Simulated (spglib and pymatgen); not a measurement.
Space group P6₃ (No. 173); a = b = 10.0508 Å, c = 6.0287 Å, α = β = 90.00°, γ = 120.00°

```csv
atom,site,symmetry,x,y,z
Ce,6c,1,0.1409,0.3712,0.2438
Al,2b,3..,0.6667,0.3333,0.1653
Cr,2a,3..,0.0000,0.0000,0.0273
S,2b,3..,0.3333,0.6667,0.0356
S,6c,1,0.5164,0.0956,0.0166
S,6c,1,0.2319,0.1425,0.2837
```

List all atoms of the conventional cell.

24 atoms, in fractional coordinates:

```tsv
atom	x	y	z
Ce	0.1409	0.3712	0.2438
Ce	0.2303	0.8591	0.2438
Ce	0.3712	0.2303	0.7438
Ce	0.6288	0.7697	0.2438
Ce	0.7697	0.1409	0.7438
Ce	0.8591	0.6288	0.7438
Al	0.3333	0.6667	0.6653
Al	0.6667	0.3333	0.1653
Cr	0.0000	0.0000	0.0273
Cr	0.0000	0.0000	0.5273
S	0.3333	0.6667	0.0356
S	0.6667	0.3333	0.5356
S	0.0956	0.5792	0.5166
S	0.4208	0.5164	0.5166
S	0.4836	0.9044	0.5166
S	0.5164	0.0956	0.0166
S	0.5792	0.4836	0.0166
S	0.9044	0.4208	0.0166
S	0.0894	0.2319	0.7837
S	0.1425	0.9106	0.7837
S	0.2319	0.1425	0.2837
S	0.7681	0.8575	0.7837
S	0.8575	0.0894	0.2837
S	0.9106	0.7681	0.2837
```

Structure: Materials Project mp-866516, relaxed with DFT. Analysis: spglib and pymatgen, 0.01 Å.
